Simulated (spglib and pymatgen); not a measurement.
# TmBRh3: a form to analyse

```
CELL_PARAMETERS angstrom
      4.15100     0.00000     0.00000
      0.00000     4.15100     0.00000
      0.00000     0.00000     4.15100
ATOMIC_POSITIONS crystal
  Tm 0.00000 0.00000 0.00000
  B  0.50000 0.50000 0.50000
  Rh 0.00000 0.50000 0.50000
  Rh 0.50000 0.00000 0.50000
  Rh 0.50000 0.50000 0.00000
```

Q: Give it as an XYZ file.

A: 
```xyz
5
Lattice="4.1510 0.0000 0.0000 0.0000 4.1510 0.0000 0.0000 0.0000 4.1510" Properties=species:S:1:pos:R:3 pbc="T T T"
Tm     0.0000     0.0000     0.0000
B      2.0755     2.0755     2.0755
Rh     0.0000     2.0755     2.0755
Rh     2.0755     0.0000     2.0755
Rh     2.0755     2.0755     0.0000
```

The structure is the DFT-relaxed one (GGA, GGA+U or r2SCAN) of Materials Project entry mp-5438. Analysis: spglib and pymatgen, 0.01 Å.
